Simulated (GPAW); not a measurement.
**V2CCl2 MXene monolayer: work function by functional and basis**

Aim: the work function of both faces of V2CCl2 MXene monolayer, and its spread over functionals and bases.

Method: GPAW, PAW setups; layer in a repeated cell with vacuum, relaxation of atoms and in-plane cell, in the first sound run; inputs show where later runs differ, in GPAW 26.7.0.

### 1. Starting point

The cell holds 5 atoms: 2 Cl, 2 V and 1 C. Its edges and angles: a = 3.012 Å, b = 3.012 Å, c = 19.676 Å, α = 90.0°, β = 90.0°, γ = 120.0°. Vacuum lies along c.

### 2. Relaxing the atoms

Forces are removed first; all later runs use this geometry.

The input, run.py:

```python
import json
import numpy as np
from ase import Atoms
from ase.filters import FrechetCellFilter
from ase.optimize import BFGS
from gpaw import GPAW, PW

slab = Atoms(
    ['Cl', 'V', 'C', 'V', 'Cl'],
    positions=[
        [-0.00000, 1.73907, 7.00000],
        [1.50608, 0.86953, 8.64962],
        [0.00000, 0.00000, 9.83814],
        [-0.00000, 1.73907, 11.02665],
        [1.50608, 0.86953, 12.67628]],
    cell=[[3.01215, 0.0, 0.0], [-1.50608, 2.6086, 0.0], [0.0, 0.0, 19.6763]],
    pbc=[True, True, True],
    magmoms=[0.0, 2.0, 0.0, 2.0, 0.0])

slab.calc = GPAW(mode=PW(600), xc='PBE', kpts={'size': (12, 12, 1), 'gamma': True},
                 occupations={'name': 'fermi-dirac', 'width': 0.05}, nbands='160%',
                 convergence={'density': 1e-05}, maxiter=200,
                 symmetry={'tolerance': 1e-3}, txt='slab.txt')
result = {}
# The in-plane cell is free; stress needs a cell that repeats along all three vectors
path = []
opt = BFGS(FrechetCellFilter(slab, mask=[1, 1, 0, 0, 0, 1]), maxstep=0.2)
opt.attach(lambda: path.append((slab.get_potential_energy(), slab.positions.tolist(), slab.get_forces().tolist())))
result['relaxed'] = bool(opt.run(fmax=0.02, steps=45))
result['path'] = path
result['cell'] = slab.cell.tolist()
print('in-plane lattice', slab.cell.cellpar().round(4)[[0, 1, 5]])
energy = slab.get_potential_energy()
fermi = slab.calc.get_fermi_level()
v = slab.calc.get_electrostatic_potential().mean((0, 1)) - fermi
n = slab.calc.get_pseudo_density().mean((0, 1))
L = slab.cell[2, 2]
z = np.arange(len(v)) * L / len(v)
low, high = slab.positions[:, 2].min(), slab.positions[:, 2].max()
below, above = np.interp([low - 4.8, high + 4.8], z, v)
slopes = [np.interp(x, z, np.gradient(v, z)) for x in (low - 4.8, high + 4.8)]
eps = np.array([[slab.calc.get_eigenvalues(k, s) for k in range(len(slab.calc.get_ibz_k_points()))]
                for s in range(slab.calc.get_number_of_spins())]) - fermi
top, bottom = eps[eps < 0].max(), eps[eps > 0].min()
dipole = slab.get_dipole_moment()[2]
print(f'energy {energy:.4f} eV, Fermi level {fermi:.4f} eV, dipole {dipole:.5f} e A')
print(f'potential 4.8 A off the faces, from the Fermi level: lower {below:.4f} eV, upper {above:.4f} eV')
print(f'slope of the potential there: lower {slopes[0]:.5f}, upper {slopes[1]:.5f} eV/A')
print(f'nearest levels on the mesh: {top:.4f} and {bottom:.4f} eV')
print('magnetic moment', round(slab.get_magnetic_moment(), 3))
result.update(energy=energy, fermi=fermi, dipole=dipole, below=below, above=above, slopes=slopes, edges=[top, bottom],
              z=z.tolist(), v=v.tolist(), n=n.tolist(), positions=slab.positions.tolist(),
              forces=slab.get_forces(apply_constraint=False).tolist(), moments=slab.get_magnetic_moments().tolist())
json.dump(result, open('result.json', 'w'))
```

Started as:

```
OMP_NUM_THREADS=1 OPENBLAS_NUM_THREADS=1 python run.py
```

The program printed:

```text
Step          Energy          fmax
BFGS:    0      -33.428189        2.914325
BFGS:    1      -33.682353        2.420062
BFGS:    2      -33.710733        2.571700
BFGS:    3      -34.006466        0.855538
BFGS:    4      -34.042836        0.705012
BFGS:    5      -34.181633        0.752748
BFGS:    6      -34.268910        0.684368
BFGS:    7      -34.294907        0.331052
BFGS:    8      -34.300512        0.138695
BFGS:    9      -34.302751        0.071156
BFGS:   10      -34.304358        0.048917
BFGS:   11      -34.304827        0.044836
BFGS:   12      -34.304879        0.022638
BFGS:   13      -34.304932        0.015657
in-plane lattice [  3.1982   3.1982 120.0001]
energy -34.2912 eV, Fermi level 0.5140 eV, dipole -0.00034 e A
potential 4.8 A off the faces, from the Fermi level: lower 4.7089 eV, upper 4.7106 eV
slope of the potential there: lower -0.00032, upper -0.00038 eV/A
nearest levels on the mesh: -0.0034 and 0.0204 eV
magnetic moment 0.0
```

Run time: 26 min. Hardware: 1 thread of Intel Xeon Platinum 8488C (Sapphire Rapids), shared host; peak memory 0.77 GiB.

Numbers from this step:

* dipole along the normal: -3.43e-4 e·Å
* levels nearest the Fermi level on the mesh: -0.003400, 0.02040 eV from the Fermi level
* sum of the site moments: 0 μB

The electrostatic potential energy of an electron (without an applied field's), less the Fermi level, planar mean oscillates, so the rows of the table below give means over windows of 1.49 Å about each position, cut where the curve ends. Its maxima inside the range that stand out by 2 % of the span (Å: eV): 8.0: -3.44, 9.5: -10.8, 10.2: -10.8, 11.7: -3.44. Its minima: 7.2: -19.0, 9.0: -15.0, 9.8: -13.8, 10.7: -15.0, 12.5: -19.0.

Electrostatic potential energy of an electron (without an applied field's), less the Fermi level, planar mean against z; means over each step:

```
z (Å)  electrostatic potential energy of an electron (without an applied field's), less the Fermi level, planar mean (eV)
 0.74                                                                                                                4.71
 2.23                                                                                                                4.71
 3.72                                                                                                                4.71
 5.21                                                                                                                4.57
 6.70                                                                                                               -6.13
 8.19                                                                                                               -8.37
 9.68                                                                                                               -12.3
11.17                                                                                                               -9.25
12.66                                                                                                               -8.82
14.15                                                                                                                4.33
15.64                                                                                                                4.71
17.13                                                                                                                4.71
18.62                                                                                                                4.71
```

The pseudo valence density, planar mean oscillates, so the rows of the table below give means over windows of 1.41 Å about each position, cut where the curve ends. Its maxima inside the range that stand out by 2 % of the span (Å: e/Å³): 7.6: 0.558, 9.0: 1.74, 10.7: 1.74, 12.1: 0.558. Its minima: 8.1: 0.325, 9.8: 0.625, 11.6: 0.325.

The pseudo valence density, planar mean by z; means over each step:

z (Å), pseudo valence density, planar mean (e/Å³) and a bar:
```
     3.52       0.00 
     4.93       0.00 
     6.34       0.22 ######
     7.75       0.47 #############
     9.16       1.08 ##############################
    10.57       1.08 ##############################
    11.98       0.46 #############
    13.39       0.20 ######
    14.80       0.00 
    16.21       0.00
```

The relaxation lowered the energy of the cell by 0.878 eV (energies extrapolated to zero smearing; the optimiser's log prints free energies). The largest force left on a free atom is 0.016 eV/Å.

### 3. Plane waves, PBE

The work function is the vacuum plateau of the electrostatic potential less the Fermi level; a dipole layer lets the two faces have plateaus of their own.

This step: GPAW, PAW setups; slab in vacuum (GPAW 26.7.0).

The cell differs from the one that the last finished run ended in (c 19.676 → 19.239 Å).

Edit run.py of step 2 so:

```diff
@@ -3,4 +3,2 @@
 from ase import Atoms
-from ase.filters import FrechetCellFilter
-from ase.optimize import BFGS
 from gpaw import GPAW, PW
@@ -10,24 +8,17 @@
     positions=[
-        [-0.00000, 1.73907, 7.00000],
-        [1.50608, 0.86953, 8.64962],
-        [0.00000, 0.00000, 9.83814],
-        [-0.00000, 1.73907, 11.02665],
-        [1.50608, 0.86953, 12.67628]],
-    cell=[[3.01215, 0.0, 0.0], [-1.50608, 2.6086, 0.0], [0.0, 0.0, 19.6763]],
-    pbc=[True, True, True],
+        [0.00000, 1.84650, 7.00000],
+        [1.59912, 0.92324, 8.68245],
+        [-0.00000, -0.00000, 9.61942],
+        [0.00000, 1.84650, 10.55637],
+        [1.59912, 0.92324, 12.23883]],
+    cell=[[3.19822, 0.0, 0.0], [-1.59912, 2.76974, 0.0], [0.0, 0.0, 19.2388]],
+    pbc=[True, True, False],
     magmoms=[0.0, 2.0, 0.0, 2.0, 0.0])
 
-slab.calc = GPAW(mode=PW(600), xc='PBE', kpts={'size': (12, 12, 1), 'gamma': True},
+slab.calc = GPAW(mode=PW(500), xc='PBE', kpts={'size': (12, 12, 1), 'gamma': True},
                  occupations={'name': 'fermi-dirac', 'width': 0.05}, nbands='160%',
                  convergence={'density': 1e-05}, maxiter=200,
+                 poissonsolver={'dipolelayer': 'xy'},
                  symmetry={'tolerance': 1e-3}, txt='slab.txt')
 result = {}
-# The in-plane cell is free; stress needs a cell that repeats along all three vectors
-path = []
-opt = BFGS(FrechetCellFilter(slab, mask=[1, 1, 0, 0, 0, 1]), maxstep=0.2)
-opt.attach(lambda: path.append((slab.get_potential_energy(), slab.positions.tolist(), slab.get_forces().tolist())))
-result['relaxed'] = bool(opt.run(fmax=0.02, steps=45))
-result['path'] = path
-result['cell'] = slab.cell.tolist()
-print('in-plane lattice', slab.cell.cellpar().round(4)[[0, 1, 5]])
 energy = slab.get_potential_energy()
```

The program printed:

```text
energy -34.2637 eV, Fermi level 0.6327 eV, dipole 0.00038 e A
potential 4.8 A off the faces, from the Fermi level: lower 4.7141 eV, upper 4.7059 eV
slope of the potential there: lower 0.00005, upper -0.00005 eV/A
nearest levels on the mesh: -0.0032 and 0.0202 eV
magnetic moment 0.001
```

Wall time 2.9 min (1 thread); peak memory 0.34 GiB.

Numbers from this step:

* dipole along the normal: 3.76e-4 e·Å
* levels nearest the Fermi level on the mesh: -0.003249, 0.02022 eV from the Fermi level
* upper work function: 4.706 eV
* lower work function: 4.714 eV

The electrostatic potential energy of an electron (without an applied field's), less the Fermi level, planar mean oscillates, so the rows of the table below give means over windows of 1.44 Å about each position, cut where the curve ends. Its maxima inside the range that stand out by 2 % of the span (Å: eV): 7.8: -3.43, 9.2: -10.8, 10.0: -10.8, 11.4: -3.43. Its minima: 7.0: -19.1, 8.7: -15.0, 9.6: -13.8, 10.6: -15.0, 12.2: -19.1.

Table of electrostatic potential energy of an electron (without an applied field's), less the Fermi level, planar mean by z; means over each step:

```
z (Å)  electrostatic potential energy of an electron (without an applied field's), less the Fermi level, planar mean (eV)
 0.72                                                                                                                4.71
 2.16                                                                                                                4.71
 3.60                                                                                                                4.71
 5.04                                                                                                                4.57
 6.48                                                                                                               -6.07
 7.92                                                                                                               -8.14
 9.36                                                                                                               -12.6
10.80                                                                                                               -10.1
12.24                                                                                                               -9.96
13.68                                                                                                                3.83
15.12                                                                                                                4.70
16.56                                                                                                                4.71
18.00                                                                                                                4.71
```

Pseudo valence density, planar mean against z:

```
z (Å)  pseudo valence density, planar mean (e/Å³)
 0.00                                           0
 0.58                                           0
 0.96                                           0
 1.54                                           0
 2.12                                           0
 2.50                                           0
 3.08                                      6.7e-6
 3.66                                      3.7e-5
 4.04                                      1.3e-4
 4.62                                      9.3e-4
 5.19                                     0.00665
 5.58                                      0.0254
 6.16                                       0.179
 6.73                                       0.523
 7.12                                       0.528
 7.70                                       0.381
 8.27                                       0.722
 8.66                                        1.75
 9.23                                       0.731
 9.81                                       0.640
10.39                                        1.55
10.77                                        1.32
11.35                                       0.322
11.93                                       0.562
12.31                                       0.500
12.89                                       0.307
13.47                                      0.0498
13.85                                      0.0130
14.43                                     0.00178
15.01                                      2.6e-4
15.39                                      7.3e-5
15.97                                      1.0e-5
16.55                                      2.4e-6
16.93                                           0
17.51                                           0
18.08                                           0
18.47                                           0
19.05                                           0
```

The potential is flat to 4.6e-5 eV/Å where it is read, so the vacuum is wide enough.

### 4. Self-consistent run: xc = "RPBE"

The same geometry under RPBE, to see how far the functional moves the levels against the vacuum.

Edit run.py of step 3 so:

```diff
@@ -17,3 +17,3 @@
 
-slab.calc = GPAW(mode=PW(500), xc='PBE', kpts={'size': (12, 12, 1), 'gamma': True},
+slab.calc = GPAW(mode=PW(500), xc='RPBE', kpts={'size': (12, 12, 1), 'gamma': True},
                  occupations={'name': 'fermi-dirac', 'width': 0.05}, nbands='160%',
```

The program printed:

```text
energy -32.2079 eV, Fermi level 0.7307 eV, dipole 0.00038 e A
potential 4.8 A off the faces, from the Fermi level: lower 4.6195 eV, upper 4.6113 eV
slope of the potential there: lower 0.00004, upper -0.00004 eV/A
nearest levels on the mesh: -0.0056 and 0.0210 eV
magnetic moment -0.0
```

It took 3.1 min on 1 thread; peak memory 0.34 GiB.

This step gave:

| Item | Value |
| --- | --- |
| dipole along the normal | 3.75e-4 e·Å |
| levels nearest the Fermi level on the mesh | -0.005583, 0.02099 eV from the Fermi level |
| upper work function | 4.611 eV |
| lower work function | 4.619 eV |

The electrostatic potential energy of an electron (without an applied field's), less the Fermi level, planar mean oscillates, so the rows of the table below give means over windows of 1.44 Å about each position, cut where the curve ends. Its maxima inside the range that stand out by 2 % of the span (Å: eV): 7.8: -3.54, 9.2: -10.9, 10.0: -10.9, 11.4: -3.55. Its minima: 7.0: -19.2, 8.7: -15.1, 9.6: -14.0, 10.6: -15.1, 12.2: -19.2.

The electrostatic potential energy of an electron (without an applied field's), less the Fermi level, planar mean by z; means over each step:

```
z (Å)  electrostatic potential energy of an electron (without an applied field's), less the Fermi level, planar mean (eV)
 0.72                                                                                                                4.62
 2.16                                                                                                                4.62
 3.60                                                                                                                4.62
 5.04                                                                                                                4.47
 6.48                                                                                                               -6.15
 7.92                                                                                                               -8.25
 9.36                                                                                                               -12.7
10.80                                                                                                               -10.2
12.24                                                                                                               -10.0
13.68                                                                                                                3.73
15.12                                                                                                                4.60
16.56                                                                                                                4.61
18.00                                                                                                                4.61
```

The pseudo valence density, planar mean by z:

z (Å), pseudo valence density, planar mean (e/Å³) and a bar from the least value:
```
     0.00       0.00 
     0.58       0.00 
     0.96       0.00 
     1.54       0.00 
     2.12       0.00 
     2.50       0.00 
     3.08       0.00 
     3.66       0.00 
     4.04       0.00 
     4.62       0.00 
     5.19       0.01 
     5.58       0.03 
     6.16       0.18 ###
     6.73       0.52 #########
     7.12       0.53 #########
     7.70       0.38 #######
     8.27       0.72 ############
     8.66       1.75 ##############################
     9.23       0.73 #############
     9.81       0.64 ###########
    10.39       1.55 ###########################
    10.77       1.32 #######################
    11.35       0.32 ######
    11.93       0.56 ##########
    12.31       0.50 #########
    12.89       0.31 #####
    13.47       0.05 #
    13.85       0.01 
    14.43       0.00 
    15.01       0.00 
    15.39       0.00 
    15.97       0.00 
    16.55       0.00 
    16.93       0.00 
    17.51       0.00 
    18.08       0.00 
    18.47       0.00 
    19.05       0.00
```

Force by atom:

```
atom  x (eV/Å)  y (eV/Å)  z (eV/Å)   size
 Cl1     0.000     0.000    -0.211  0.211
  V2     0.000     0.000    -0.111  0.111
  C3     0.000     0.000     0.000  0.000
  V4     0.000     0.000     0.111  0.111
 Cl5     0.000     0.000     0.211  0.211
```

The upper face's work function is 4.611 eV, against 4.706 eV in the first plane-wave PBE run at this geometry.

### 5. OptPBE vdW: xc = "optPBE-vdW"

The same geometry under optPBE-vdW, to see how far the functional moves the levels against the vacuum (the van der Waals functionals take revPBE setups).

Edit run.py of step 4 so:

```diff
@@ -17,3 +17,3 @@
 
-slab.calc = GPAW(mode=PW(500), xc='RPBE', kpts={'size': (12, 12, 1), 'gamma': True},
+slab.calc = GPAW(mode=PW(500), xc='optPBE-vdW', kpts={'size': (12, 12, 1), 'gamma': True},
                  occupations={'name': 'fermi-dirac', 'width': 0.05}, nbands='160%',
```

The program printed:

```text
energy -63.3982 eV, Fermi level 0.4177 eV, dipole 0.00037 e A
potential 4.8 A off the faces, from the Fermi level: lower 4.9996 eV, upper 4.9915 eV
slope of the potential there: lower 0.00004, upper -0.00004 eV/A
nearest levels on the mesh: -0.0132 and 0.0118 eV
magnetic moment 0.0
```

The job ended after 2.6 min (1 thread; peak memory 0.52 GiB).

This step gave:

| Property | Result |
| --- | --- |
| dipole along the normal | 3.74e-4 e·Å |
| levels nearest the Fermi level on the mesh | -0.01317, 0.01178 eV from the Fermi level |
| upper work function | 4.991 eV |
| lower work function | 5.000 eV |

The upper face's work function is 4.991 eV, against 4.706 eV in the first plane-wave PBE run at this geometry.

(Part 1 of 2 ends here.)

[Logs are printed without paths, hosts, clocks, repeated set-up lines and the standing remarks that a program may print on its own settings, such as how far it seeks lower states.]

[Hosts, paths, dates, database ids (printed as entryN), source tags and the programs' standing remarks are cut or masked in the printed files.]
